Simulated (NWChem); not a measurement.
|  | SMILES | formula | geometry optimised at |
|---|---|---|---|
| A | [F][MoH3]([F])[F] | MoH3F3 | PBE0/def2-SVP |
| B | [Si](F)(C)(F)C | C2H6F2Si | PBE0/def2-SVP |
| C | [Zr]([OH])([Cl])([Cl])[OH] | ZrH2O2Cl2 | PBE0/def2-SVP |
| D | [PH2][GaH][PH2] | GaP2H5 | B3LYP/6-31G* (spherical d) |

**Question.** Rank by dipole moment, lowest first, as NWChem gives it at LDA (Slater exchange, PW92)/def2-SVP; def2 core potentials past Kr. Flexible species stand in one conformer each, which need not be the lowest.

**Answer.** A (0.55 D), D (1.59 D), B (2.43 D), C (3.99 D)
